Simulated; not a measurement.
This concerns the energy of the reaction as written. Reaction: 2 cell B + Al (fcc) → cell A. Negative: the products are lower in energy.

Cell A: a cell of composition Al73, 2.57 g/cm³, strained in plane, with a, b and their angle held at those of Al (fcc, Fm-3m); spin state with PBE: run without spin, k-point mesh 5×4×2.
```xyz
73
Lattice="8.0822 0.0000 0.0000 0.0000 9.0362 -0.0011 0.0000 -0.0020 17.4567" Properties=species:S:1:pos:R:3 pbc="T T T"
Al     0.0121     9.0763    17.4548
Al     0.0124     5.3180     2.0563
Al     0.0121     1.7790     3.9956
Al     0.0121     7.2219     5.8167
Al     8.0942     3.6216     7.4365
Al     1.8282     7.2272     1.3370
Al     2.0205     3.5727     3.0173
Al     2.0623     0.0185     4.8161
Al     2.0372     5.4345     6.7732
Al     2.0279     1.7905     8.7279
Al     1.9884     4.4699    -0.0001
Al     2.0448     0.8768     2.0232
Al     2.0271     6.3011     3.9946
Al     2.0285     2.6966     5.7842
Al     2.0427     8.1439     7.4386
Al     0.0124     2.6438     1.3089
Al     0.0125     8.1593     3.1275
Al     0.0122     4.5359     4.8201
Al     0.0121     0.9115     6.7715
Al     8.0943     6.3228     8.7273
Al     0.0120     0.9111    10.6845
Al     0.0122     4.5358    12.6355
Al     0.0124     8.1591    14.3281
Al     0.0124     2.6445    16.1469
Al     2.0426     8.1431    10.0157
Al     2.0284     2.6964    11.6717
Al     2.0269     6.3011    13.4601
Al     2.0447     0.8774    15.4325
Al     2.0371     5.4340    10.6817
Al     2.0617     0.0185    12.6401
Al     2.0204     3.5734    14.4383
Al     1.8311     7.2278    16.1170
Al     8.0942     3.6209    10.0190
Al     0.0121     7.2215    11.6383
Al     0.0121     1.7790    13.4606
Al     0.0123     5.3192    15.4002
Al     4.0531     9.2921    17.4539
Al     4.0534     5.3312     2.2721
Al     4.0532     1.7748     3.9558
Al     4.0531     7.2268     5.7754
Al     4.0531     3.6040     7.4495
Al     6.2791     7.2271     1.3373
Al     6.0864     3.5727     3.0174
Al     6.0441     0.0183     4.8157
Al     6.0692     5.4346     6.7733
Al     6.0781     1.7905     8.7279
Al     6.1189     4.4701    -0.0001
Al     6.0620     0.8767     2.0233
Al     6.0797     6.3010     3.9948
Al     6.0778     2.6966     5.7840
Al     6.0636     8.1439     7.4386
Al     4.0536     2.7512     1.3101
Al     4.0533     8.0964     2.9078
Al     4.0533     4.5135     4.8943
Al     4.0532     0.9162     6.7565
Al     4.0532     6.3007     8.7272
Al     4.0532     0.9157    10.6994
Al     4.0533     4.5136    12.5611
Al     4.0533     8.0973    14.5439
Al     4.0535     2.7517    16.1453
Al     6.0637     8.1432    10.0157
Al     6.0779     2.6964    11.6718
Al     6.0798     6.3010    13.4600
Al     6.0620     0.8773    15.4324
Al     6.0692     5.4341    10.6816
Al     6.0446     0.0182    12.6403
Al     6.0865     3.5734    14.4383
Al     6.2761     7.2278    16.1167
Al     4.0531     3.6033    10.0062
Al     4.0531     7.2264    11.6789
Al     4.0532     1.7752    13.4996
Al     4.0533     5.3323    15.1834
Al     4.0539     6.5684    17.4572
```

Cell B: a cell of composition Al36, 2.58 g/cm³, strained in plane, with a, b and their angle held at those of Al (fcc, Fm-3m); spin state with PBE: run without spin, k-point mesh 9×4×2.
```
CELL_PARAMETERS angstrom
      4.04111     0.00000     0.00000
      0.00000     9.03620    -0.00063
      0.00000    -0.00118    17.14988
ATOMIC_POSITIONS crystal
  Al 0.00000 0.99919 0.00000
  Al 0.00000 0.59771 0.11286
  Al 0.00000 0.19740 0.22628
  Al 0.00000 0.79978 0.33017
  Al 0.00000 0.40202 0.42536
  Al 0.50000 0.79798 0.07461
  Al 0.50000 0.40022 0.16980
  Al 0.50000 0.00260 0.27369
  Al 0.50000 0.60229 0.38712
  Al 0.50000 0.20081 0.49998
  Al 0.50000 0.49919 0.00000
  Al 0.50000 0.09771 0.11286
  Al 0.50000 0.69740 0.22628
  Al 0.50000 0.29978 0.33017
  Al 0.50000 0.90202 0.42536
  Al 0.00000 0.29798 0.07461
  Al 0.00000 0.90022 0.16980
  Al 0.00000 0.50260 0.27369
  Al 0.00000 0.10229 0.38712
  Al 0.00000 0.70081 0.49998
  Al 0.00000 0.10214 0.61284
  Al 0.00000 0.50258 0.72628
  Al 0.00000 0.90032 0.83017
  Al 0.00000 0.29820 0.92535
  Al 0.50000 0.90180 0.57463
  Al 0.50000 0.29968 0.66981
  Al 0.50000 0.69742 0.77369
  Al 0.50000 0.09786 0.88713
  Al 0.50000 0.60214 0.61284
  Al 0.50000 0.00258 0.72628
  Al 0.50000 0.40032 0.83017
  Al 0.50000 0.79820 0.92535
  Al 0.00000 0.40180 0.57463
  Al 0.00000 0.79968 0.66981
  Al 0.00000 0.19742 0.77369
  Al 0.00000 0.59786 0.88713
```

Reference: Al (fcc, Fm-3m), 2 atoms in the cell, the relaxed perfect crystal repeated, atoms not moved again, k-point mesh 9×4×39 on the run's own vectors.

Computed with an electronic-structure code (plane waves, PAW), the program's default PAW set, cutoff 420 eV, 500 eV for r2SCAN. The structures are at rest with PBE, within the held lattices; other levels are single points on them. Neutral cells; Fermi-Dirac smearing of at most 0.10 eV in the solids, energies taken to zero width. The lattices are those relaxed with PBE or held as stated, so at other levels the solids can be strained, which adds to the spread. Larger cells are relaxed from a start prepared with the learned potential CHGNet, on a coarser mesh till forces fall under 0.03 eV/Å, which some starts already meet. A dispersion term (D3(BJ), or D4 for r2SCAN) was computed beside these levels and is taken off wherever the name lacks it. The PAW files were made for PBE and serve at the other functionals too. Space groups of crystals are read within 0.01 Å. Nuclei at rest; no vibrational terms. No structure search was made; lower ones may exist. No correction for cell size. The cells' k-point meshes differ in density, so the last digit is unsettled. Cell A has symmetry Pmm2 within 0.02 Å and got no random move, so less symmetric positions, which may lie lower, weren't tried. Cell B has symmetry Cmcm within 0.02 Å and got no random move, so less symmetric positions, which may lie lower, weren't tried.

Levels: PBE, PBE+D3(BJ), LDA, PBEsol, RPBE, r2SCAN.

Q: Is the change downhill or uphill at each level?

A: uphill: PBE (0.13), PBE+D3(BJ) (0.24), LDA (0.21), PBEsol (0.18), r2SCAN (0.29); too close to call: RPBE (0.09) (values in eV; within 0.10 eV of zero counts as too close to call). The levels shown span 0.20 eV, from RPBE (0.09) to r2SCAN (0.29).

The program is an electronic-structure code.
